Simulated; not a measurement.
# (NaBr)3(SrS)1 [001] superlattice, started as rocksalt type: from the cell to its phonons, part 2 of 3

Wanted: phonon frequencies of (NaBr)3(SrS)1 [001] superlattice, started as rocksalt type and what follows from them.

DFT PBE, scalar-relativistic, plane waves, PAW.

So far: Set-up; Relaxation.

The structure was built from a prototype and need not be the compound's stable phase.

**2. Relaxation (continued)**

ELF in the ac plane at fractional y = 0.000, with atoms of Br and Na and S within 0.2 Å of it. It is the smooth field of the valence electrons, not physical close to the nuclei.

Values, 24 rows by 14 columns, each cell a mean:
```
0.38 0.54 0.48 0.11 0.01 0.02 0.03 0.03 0.02 0.01 0.02 0.22 0.57 0.49
0.38 0.30 0.12 0.02 0.01 0.02 0.02 0.02 0.02 0.02 0.01 0.04 0.19 0.34
0.19 0.20 0.20 0.17 0.10 0.04 0.02 0.02 0.03 0.06 0.12 0.18 0.20 0.19
0.79 0.77 0.73 0.62 0.43 0.18 0.06 0.03 0.08 0.28 0.51 0.67 0.75 0.78
0.77 0.82 0.85 0.81 0.68 0.38 0.12 0.06 0.18 0.52 0.74 0.83 0.85 0.81
0.11 0.43 0.82 0.85 0.76 0.47 0.15 0.07 0.23 0.61 0.80 0.86 0.72 0.28
0.35 0.60 0.84 0.84 0.75 0.45 0.14 0.07 0.22 0.59 0.79 0.86 0.78 0.49
0.84 0.85 0.83 0.76 0.61 0.31 0.09 0.05 0.14 0.44 0.68 0.79 0.84 0.85
0.61 0.61 0.57 0.47 0.29 0.11 0.04 0.03 0.05 0.17 0.36 0.51 0.59 0.61
0.09 0.07 0.06 0.05 0.04 0.02 0.02 0.02 0.02 0.03 0.05 0.06 0.06 0.08
0.52 0.50 0.27 0.04 0.01 0.02 0.02 0.02 0.02 0.01 0.01 0.09 0.39 0.52
0.28 0.50 0.53 0.13 0.01 0.02 0.03 0.03 0.03 0.01 0.02 0.27 0.59 0.42
0.54 0.55 0.34 0.05 0.01 0.02 0.03 0.03 0.02 0.02 0.01 0.12 0.46 0.56
0.15 0.10 0.03 0.01 0.01 0.01 0.02 0.02 0.02 0.01 0.01 0.01 0.05 0.12
0.32 0.30 0.24 0.14 0.05 0.02 0.01 0.01 0.01 0.03 0.08 0.18 0.27 0.31
0.82 0.80 0.73 0.59 0.36 0.12 0.03 0.01 0.05 0.20 0.44 0.65 0.76 0.81
0.69 0.80 0.86 0.81 0.67 0.34 0.08 0.03 0.14 0.49 0.73 0.84 0.85 0.76
0.03 0.22 0.77 0.86 0.77 0.47 0.12 0.04 0.21 0.62 0.81 0.87 0.58 0.11
0.20 0.43 0.82 0.85 0.75 0.44 0.11 0.04 0.19 0.59 0.80 0.87 0.70 0.32
0.86 0.86 0.84 0.75 0.58 0.26 0.06 0.02 0.10 0.39 0.65 0.79 0.85 0.86
0.71 0.68 0.59 0.41 0.20 0.06 0.02 0.01 0.02 0.10 0.28 0.49 0.63 0.69
0.10 0.10 0.08 0.05 0.02 0.01 0.01 0.01 0.01 0.02 0.03 0.06 0.09 0.10
0.36 0.28 0.10 0.02 0.01 0.02 0.02 0.02 0.02 0.01 0.01 0.03 0.17 0.32
0.42 0.55 0.47 0.10 0.01 0.02 0.03 0.03 0.03 0.02 0.02 0.20 0.56 0.51
```
Columns run along a (4.3 Å), rows up along c (12.2 Å). Atoms in or near the plane, at fractional coordinates: Br at (0.00, 0.25), Na at (0.00, 0.99), Na at (0.00, 0.51), S at (0.00, 0.75).

In this step the volume went from 26.76 to 27.58 Å³/atom.

**3. Tight relaxation**

Phonons need a cell at rest on their own settings, so the relaxation is repeated with tight tolerances on forces and stress on the k mesh and occupations of the first response run.

Input file input.yaml:

```yaml
crystal:
  lattice:
    - [3.0065528413, 3.0065528413, 0.0]
    - [-3.0065528413, 3.0065528413, 0.0]
    - [0.0, 0.0, 12.2028738547]
  atoms:
    - { symbol: Br, position: [0.5, 0.5, 0.0057790959] }
    - { symbol: Br, position: [0.0, 0.0, 0.25] }
    - { symbol: Br, position: [0.5, 0.5, 0.4942209041] }
    - { symbol: Na, position: [0.0, 0.0, -0.010118739] }
    - { symbol: Na, position: [0.5, 0.5, 0.25] }
    - { symbol: Na, position: [0.0, 0.0, 0.510118739] }
    - { symbol: S, position: [0.0, 0.0, 0.75] }
    - { symbol: Sr, position: [0.5, 0.5, 0.75] }
kpoints:
  mp_grid: { grid: [8, 8, 2] }
hamiltonian:
  xc: pbe
scf:
  occupations: { method: fixed }
output:
  forces: true
  stress: true
  eigenvalues: true
relax:
  adjacent_minimum: "off"
  f_tol: 0.001
  max_steps: 60
  cell: { stress_tol: 0.01 }
```

The run is started by

```sh
> dft run input.yaml --threads 4 --pin off --max-ram 14336MiB --backend cpu --events-out ev --progress --plain --runs-dir out
```

Numbers of over 12 decimals in the logs are rounded to 6 here.

Log:

```text
[...]
Crystal: 8 atoms, lattice volume = 220.612 Å³
Basis set: ecut = 420 eV, 4265 PW (Γ), exchange–correlation on 60×60×180 points (8 copies of the dense FFT grid, shifted against one another)
Bands: 40, of which v1, the nominal top of the filled ones, is band 32 counted from 1 (31 counted from 0)
Symmetry: 16 space group operations
[...]
k-points: 30 of 128
[...]
- [-3.006691, 3.006691, 0]
    - [0, 0, 12.203914]
  atoms:
    - { symbol: Br, position: [0.500000, 0.500000, 0.00571541] }
    - { symbol: Br, position: [0, 0, 0.250000] }
    - { symbol: Br, position: [0.500000, 0.500000, 0.494285] }
    - { symbol: Na, position: [0, 0, -0.010067] }
    - { symbol: Na, position: [0.500000, 0.500000, 0.250000] }
    - { symbol: Na, position: [0, 0, 0.510067] }
    - { symbol: S, position: [0, 0, 0.75] }
    - { symbol: Sr, position: [0.500000, 0.500000, 0.75] }
[key lines of the parts left out:]
SCF converged after 6 iterations
Free energy (F): -17268.692795 eV
Fermi energy:    3.389283 eV
P = ⅓ Tr σ = 0.0002 GPa (0.002 kbar)
```

Run time: 16 s. Hardware: 4 threads of Arm Neoverse V1, shared host; peak memory 0.68 GiB.

Little changed from the start: no atom moved by 0.005 Å and no cell edge by 0.1 %.

Numbers from this step:

* pressure: 1.94e-4 GPa
* gap on the k-mesh: 2.777 eV
* direct gap on mesh: 2.777 eV

The largest force component left is 0.12 meV/Å and the pressure is 0.000 GPa, within the tolerances set. The cell now holds 27.58 Å³/atom.

**4. Zone-centre response**

The zone centre is the only wavevector solved here; it holds the modes that light can see, as far as symmetry allows. The response to a homogeneous field gives the Born charges and the dielectric tensor, and its change with displacement the Raman tensors.

Input file input.yaml:

```yaml
crystal:
  lattice:
    - [3.0066910173, 3.0066910173, 0.0]
    - [-3.0066910173, 3.0066910173, 0.0]
    - [0.0, 0.0, 12.2039136994]
  atoms:
    - { symbol: Br, position: [0.5, 0.5, 0.0057154107] }
    - { symbol: Br, position: [0.0, 0.0, 0.25] }
    - { symbol: Br, position: [0.5, 0.5, 0.4942845893] }
    - { symbol: Na, position: [0.0, 0.0, -0.0100674673] }
    - { symbol: Na, position: [0.5, 0.5, 0.25] }
    - { symbol: Na, position: [0.0, 0.0, 0.5100674673] }
    - { symbol: S, position: [0.0, 0.0, 0.75] }
    - { symbol: Sr, position: [0.5, 0.5, 0.75] }
kpoints:
  mp_grid: { grid: [8, 8, 2] }
hamiltonian:
  xc: pbe
scf:
  occupations: { method: fixed }
output:
  eigenvalues: true
phonons:
  method: dfpt
  dielectric: true
  rigid_motions: translations
  raman: true
```

Log:

```text
[...]
Crystal: 8 atoms, lattice volume = 220.651 Å³
Basis set: ecut = 420 eV, 4289 PW (Γ), exchange–correlation on 60×60×180 points (8 copies of the dense FFT grid, shifted against one another)
Bands: 40, of which v1, the nominal top of the filled ones, is band 32 counted from 1 (31 counted from 0)
Symmetry: 16 space group operations
k-points: 42 of 128 (irreducible under 2 space group operations, time reversal used)
[...]
SCF iter   1: F=—  HF=-17268.691997 eV  |F-HF|=—  |Δ(HF+E_count)|=         —  Δρ=4.54e-4  dr2=1.70e-3  ethr=1.77e-3  ⟨swp⟩=6.2  Hψ=6771  notcnv=0  defer=227
[...]
SCF iter   9: F=-17268.692795 eV  HF=-17268.692795 eV  |F-HF|=0.00e0  |Δ(HF+E_count)|=  1.82e-11  Δρ=6.87e-8  dr2=7.08e-12  ethr=1.00e-12  ⟨swp⟩=19.1  Hψ=12922  notcnv=0
SCF 1 converged in 9 iterations: F = -17268.692795 eV  dr2 = 7.08e-12
[...]
DFPT response loops at Γ: preconditioner auto → Resta (q_TF=auto, 2.220 Å⁻¹)  ε∞=4.6 (no band partly filled); β = 1.00, the filter's whole step (`scf.mixing.beta` (0.50) is not read by the response loops at its default; to damp them type it under 1.00, their step now; it binds the ground state too); Broyden in place of MSR1
── the response to a field inside a basis, on 8×8×4 k-points: an SCF that follows is theirs, and a resumed run solves both again ──
Bands: 33, of which v1, the nominal top of the filled ones, is band 32 counted from 1 (31 counted from 0)
k-points: 20 of 256
[...]
Eigensolver: Dense (20 Hₖ)
SCF iter   1: F=—  HF=-17268.584011 eV  |F-HF|=—  |Δ(HF+E_count)|=         —  Δρ=2.11e-4  dr2=3.39e-5  ethr=1.00e-1
[...]
SCF iter   6: F=-17268.584068 eV  HF=-17268.584068 eV  |F-HF|=7.28e-11  |Δ(HF+E_count)|=   1.31e-9  Δρ=2.10e-7  dr2=8.42e-11  ethr=1.27e-12
SCF 1 converged in 6 iterations: F = -17268.584068 eV  dr2 = 8.42e-11
[...]
SCF converged after 9 iterations
Free energy (F): -17268.692795 eV
[...]
Internal energy: -17268.692795 eV  (E = F + TS)
E sigma→0 (E₀):  -17268.692795 eV
Fermi energy:    3.389283 eV
[...]
--- Band table (eV; the first three rows and the last of 42) ---
  k-point 0: bands = [... 28 lower, 1.9178, 2.7111, 3.3893, 3.3893, 6.1658, 6.6084, 7.9838, 8.0017, ... 4 higher]
  k-point 1: bands = [... 28 lower, 1.9154, 2.5789, 3.3884, 3.3884, 6.6094, 6.8484, 6.9399, 8.3103, ... 4 higher]
  k-point 2: bands = [... 28 lower, 1.9158, 2.7069, 3.0246, 3.2481, 6.5234, 6.9460, 8.1338, 8.2029, ... 4 higher]
  k-point 41: bands = [... 28 lower, 1.4839, 2.6563, 2.6563, 2.8118, 7.3320, 7.3320, 8.5243, 8.6054, ... 4 higher]
--- Phonons (Γ-DFPT): 12 representative perturbations + reference, on 42 of 128 k-points (Σ response iterations 37) ---
  k mesh reduced under 2 symmetry operations, with k and −k counted as one. Each operation leaves every solved perturbation unchanged. A smaller set is not considered because the run solves the response to a homogeneous field
  ASR residual: 1.118e-3 → 0.000e0 eV/Å²; symmetrization residual: 4.916e-6 eV/Å²
  ASR residual per site (eV/Å²): 2.63e-4 1.52e-4 2.63e-4 2.09e-4 1.12e-3 2.09e-4 2.66e-4 1.05e-4
  Γ frequencies (cm⁻¹): 0.00 0.00 0.00 42.10 42.10 46.38 46.38 61.05 61.05 69.68 99.23 107.53 125.93 125.93 132.30 133.72 133.72 133.93 133.93 141.96 154.04 182.10 182.10 190.55
  ε∞ (high-frequency dielectric tensor):
        3.332662    -0.000000    -0.000000
       -0.000000     3.332662     0.000000
       -0.000000     0.000000     3.164640
  ε⁰ (static dielectric tensor: ions relaxed, cell fixed):
        8.275237    -0.000000    -0.000000
       -0.000000     8.275237    -0.000000
       -0.000000    -0.000000     9.141028
  ε⁰ − ε∞ (ionic part):
        4.942575    -0.000000    -0.000000
       -0.000000     4.942575    -0.000000
       -0.000000    -0.000000     5.976389
  softest optical mode at Γ: 42.10 cm⁻¹; the repairs (sum rule, projections) moved no ω² at Γ by more than (3.82 cm⁻¹)²
  Born effective charges Z* (e; rows j = field, columns β = displacement):
    site 0:
        -1.09044   -0.00000    0.00000
         0.00000   -1.09044   -0.00000
         0.00000   -0.00000   -1.34814
    site 1:
        -1.16631    0.00000    0.00000
        -0.00000   -1.16631   -0.00000
         0.00000   -0.00000   -1.28104
    site 2:
        -1.09044   -0.00000    0.00000
         0.00000   -1.09044   -0.00000
         0.00000   -0.00000   -1.34814
    site 3:
         1.11921   -0.00000   -0.00000
        -0.00000    1.11921    0.00000
        -0.00000    0.00000    1.16043
    site 4:
         1.14169   -0.00000   -0.00000
        -0.00000    1.14169    0.00000
        -0.00000    0.00000    1.26463
    site 5:
         1.11921   -0.00000   -0.00000
        -0.00000    1.11921    0.00000
        -0.00000    0.00000    1.16043
    site 6:
        -2.54926    0.00000   -0.00000
         0.00000   -2.54926    0.00000
        -0.00000    0.00000   -1.48863
    site 7:
         2.51637   -0.00000   -0.00000
        -0.00000    2.51637    0.00000
         0.00000    0.00000    1.88045
  Z* charge neutrality: 2.672e-2 e pre-enforcement
  solved inside a basis spanned on kpoints, on 8×8×4 k-points: ε∞ is read to err by 1.5e-2, Z* by 1.6e-2 e (field_mesh: kpoints solves on kpoints); Z* is corrected for what the basis lacks
  Raman tensors (in the event stream and the table raman_tensors.tsv): an entry may err by 3.9e-1 Å², one of the second-order susceptibility by 1.1e-18 pm/V (basis, points and sum rule); their sum over the sites missed zero by 1.111e-16 Å² ahead of its enforcement
  optical modes at Γ without the LO–TO term, one row a degenerate level:
      ω (cm⁻¹)  modes    IR ((D/Å)²/amu)  static Raman (Å⁴/amu)  depolarisation
         42.10      2             0.0118                 0.0000               —
         46.38      2             0.0000                 0.3686           0.750
         61.05      2             0.2785                 0.0000               —
         69.68      1             1.0356                 0.0000               —
         99.23      1             0.0000                 2.0787           0.009
        107.53      1             1.6516                 0.0000               —
        125.93      2             4.9713                 0.0000               —
        132.30      1             0.3456                 0.0000               —
        133.72      2             0.0000                 0.1991           0.750
        133.93      2             4.2276                 0.0000               —
        141.96      1             4.3393                 0.0000               —
        154.04      1             0.0000                 1.6582           0.001
        182.10      2            13.0014                 0.0000               —
        190.55      1             0.9846                 0.0000               —
  optical modes at Γ + LO–TO along q̂ = [1.0000, 0.0000, 0.0000]:
      ω (cm⁻¹)  modes    IR ((D/Å)²/amu)  static Raman (Å⁴/amu)  depolarisation
         42.10      1             0.0059                 0.0000               —
         42.18      1             0.0008                 0.0000               —
         46.38      2             0.0000                 0.3686           0.750
         61.05      1             0.1392                 0.0000               —
         62.27      1             0.0194                 0.0000               —
         69.68      1             1.0356                 0.0000               —
         99.23      1             0.0000                 2.0787           0.009
        107.53      1             1.6516                 0.0000               —
        125.93      1             2.4857                 0.0000               —
        129.66      1             0.0268                 0.0000               —
        132.30      1             0.3456                 0.0000               —
        133.72      2             0.0000                 0.1991           0.750
        133.93      1             2.1138                 0.0000               —
        141.96      1             4.3393                 0.0000               —
        148.40      1             0.4855                 0.0000               —
        154.04      1             0.0000                 1.6582           0.001
        182.10      1             6.5007                 0.0000               —
        190.55      1             0.9846                 0.0000               —
[...]
optical modes at Γ + LO–TO along q̂ = [0.0000, 1.0000, 0.0000]:
      ω (cm⁻¹)  modes    IR ((D/Å)²/amu)  static Raman (Å⁴/amu)  depolarisation
[...]
46.38      2             0.0000                 0.3686           0.750
[...]
99.23      1             0.0000                 2.0787           0.009
[...]
133.72      2             0.0000                 0.1991           0.750
[...]
154.04      1             0.0000                 1.6582           0.001
[...]
optical modes at Γ + LO–TO along q̂ = [0.0000, 0.0000, 1.0000]:
      ω (cm⁻¹)  modes    IR ((D/Å)²/amu)  static Raman (Å⁴/amu)  depolarisation
[...]
46.38      2             0.0000                 0.3686           0.750
[...]
76.85      1             0.1056                 0.0000               —
         99.23      1             0.0000                 2.0787           0.009
        115.25      1             0.1561                 0.0000               —
        125.93      2             4.9713                 0.0000               —
        133.03      1             0.0106                 0.0000               —
        133.72      2             0.0000                 0.1991           0.750
        133.93      2             4.2276                 0.0000               —
        154.04      1             0.0000                 1.6582           0.001
        177.37      1             1.2882                 0.0000               —
        182.10      2            13.0014                 0.0000               —
        218.10      1             6.7962                 0.0000               —
```

Wall time 6.2 min (4 threads); peak memory 2.8 GiB.

In the SCF lines HF is the Harris–Foulkes energy and dr2 the Hartree energy of the density residual, in eV; the loop may stop once dr2 is under the threshold and the program's other checks hold. Hψ counts applications of the Hamiltonian.

This step gave:

```yaml
sum_rule_residual_before_enforcement: 0.001118 eV/Å²
miss_of_the_charge_sum_rule: 0.02672 e
estimated_error_of_the_dielectric_tensor: 0.01498
estimated_error_of_the_born_charges: 0.01581 e
point_group: 4/mmm
highest_optical_mode_at_the_zone_centre_no_lo_to_term: 190.6 cm⁻¹
lowest_optical_zone_centre_mode: 42.1 cm⁻¹
mean_high_frequency_dielectric_constant: 3.277
largest_born_charge_third_of_the_trace: 2.304 e
mean_static_dielectric_constant: 8.564
top_of_the_zone_centre_spectrum_with_the_field: 246.1 cm⁻¹
```

Without the LO-TO term. Patterns of degenerate modes are one choice out of their space. Modes at Γ, with each element's share of the kinetic energy:

| mode | frequency (cm⁻¹) | symmetry | Br % | Na % | S % | Sr % |
| --- | --- | --- | --- | --- | --- | --- |
| 1 | 0.0 | acoustic | 56 | 16 | 7 | 20 |
| 2 | 0.0 | acoustic | 56 | 16 | 7 | 20 |
| 3 | 0.0 | acoustic | 56 | 16 | 7 | 20 |
| 4 | 42.1 | Eu | 55 | 18 | 6 | 21 |
| 5 | 42.1 | Eu | 55 | 18 | 6 | 21 |
| 6 | 46.4 | Eg | 83 | 17 | 0 | 0 |
| 7 | 46.4 | Eg | 83 | 17 | 0 | 0 |
| 8 | 61.0 | Eu | 47 | 8 | 8 | 37 |
| 9 | 61.0 | Eu | 47 | 8 | 8 | 37 |
| 10 | 69.7 | A2u | 75 | 6 | 2 | 17 |
| 11 | 99.2 | A1g | 75 | 25 | 0 | 0 |
| 12 | 107.5 | A2u | 27 | 69 | 4 | 1 |
| 13 | 125.9 | Eu | 24 | 76 | 0 | 0 |
| 14 | 125.9 | Eu | 24 | 76 | 0 | 0 |
| 15 | 132.3 | A2u | 24 | 24 | 14 | 37 |
| 16 | 133.7 | Eg | 17 | 83 | 0 | 0 |
| 17 | 133.7 | Eg | 17 | 83 | 0 | 0 |
| 18 | 133.9 | Eu | 18 | 82 | 0 | 1 |
| 19 | 133.9 | Eu | 18 | 82 | 0 | 1 |
| 20 | 142.0 | A2u | 16 | 64 | 9 | 11 |
| 21 | 154.0 | A1g | 25 | 75 | 0 | 0 |
| 22 | 182.1 | Eu | 0 | 0 | 79 | 21 |
| 23 | 182.1 | Eu | 0 | 0 | 79 | 21 |
| 24 | 190.6 | A2u | 2 | 21 | 64 | 13 |

Displacements in mode 4 (42.1 cm⁻¹), the largest set to 1:
```
Br1  0.00 -0.15  0.00
Br2  0.00  0.95  0.00
Br3  0.00 -0.15  0.00
Na4  0.00 -0.18  0.00
Na5  0.00  1.00  0.00
Na6  0.00 -0.18  0.00
S7   0.00 -0.52  0.00
Sr8  0.00 -0.57  0.00
```

Displacements in mode 18 (133.9 cm⁻¹), the largest set to 1:
```
Br1  0.00 -0.25  0.00
Br2  0.00  0.07  0.00
Br3  0.00 -0.25  0.00
Na4  0.00  1.00  0.00
Na5  0.00 -0.25  0.00
Na6  0.00  1.00  0.00
S7   0.00 -0.02  0.00
Sr8  0.00 -0.06  0.00
```

[end of part 2 of 3]

[Logs are printed without paths, hosts, clocks, repeated set-up lines and the standing remarks that a program may print on its own settings, such as how far it seeks lower states.]

[Hosts, paths, dates, database ids (printed as entryN), source tags and the programs' standing remarks are cut or masked in the printed files.]
